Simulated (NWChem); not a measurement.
Molecule: C$_{4}$H$_{4}$F$_{2}$; SMILES CC(C#C)(F)F

Results from NWChem. The geometry was optimised at PBE0/def2-SVP. COSMO at M06-2X/def2-SVP, default radii, gas-phase geometry; f = (ε − 1)/ε scales the surface charges.

```
row            f  electrostatic solvation energy (kcal/mol)
--------  ------  -----------------------------------------
ε = 4.8   0.7917                                      -3.44
ε = 7.6   0.8684                                      -3.81
ε = 11.7  0.9145                                   withheld
ε = 20.7  0.9517                                      -4.22
ε = 25.0  0.9600                                      -4.27
```

Q: Fit a straight line of the last column on the one before it, predict the withheld value, and compare with the run.

A: 
1. Means of the 4 shown rows: x = 0.89295, y = -3.935. Slope Σ(x − x̄)(y − ȳ)/Σ(x − x̄)² = -0.09239/0.01880 = -4.914; intercept 0.453.
2. The shown rows scatter about the line by 0.004 (root mean square); the largest residual is -0.01, at ε = 25.0.
3. At x = 0.9145 (ε = 11.7; inside the shown range) the line gives -4.04.
4. The run gives -4.04, 0.00 from the line.
